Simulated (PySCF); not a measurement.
Gas-phase reaction: CH2CF2 + 2 CH3 = 2 HF + 2 C2H3 (vinyl)

Energies from PySCF (xtb for GFN2), thermal terms from the rigid-rotor harmonic-oscillator model, ideal gas at 1 bar. † marks an energy on the PBE0/def2-TZVP geometry and frequencies; other levels use their own. 6-31G* has spherical d functions here. Open shells (unrestricted): CH3 (multiplicity 2), C2H3 (vinyl) (multiplicity 2); the rest are closed-shell singlets. GFN2 has no spin-polarisation term. B3LYP is the form with VWN-RPA correlation. The harmonic model lacks anharmonicity and excited electronic states, which grow with temperature; levels with a mode under 35 cm⁻¹ are left out.

```
level               ΔE electronic, kJ  ΔH°(298 K), kJ  ΔS°(298 K), J/K  ΔG°(1800 K), kJ
------------------  -----------------  --------------  ---------------  ---------------
B3LYP/6-31G*                      250             241              159              -46
GFN2-xTB                          228             217              159              -70
M06-2X/def2-TZVP†                 143             137              161             -153
PBE/def2-TZVP†                    149             143              161             -147
PBE0/def2-QZVP†                   142             136              161             -154
PBE0/def2-SVP†                    205             199              161              -92
PBE0/def2-TZVP                    158             152              161             -139
ωB97M-V/def2-TZVP†                152             146              161             -145
ωB97X-V/def2-TZVP†                163             157              161             -134
```
ΔH° is lowest at PBE0/def2-QZVP† and highest at B3LYP/6-31G*. No reference value is set beside these.
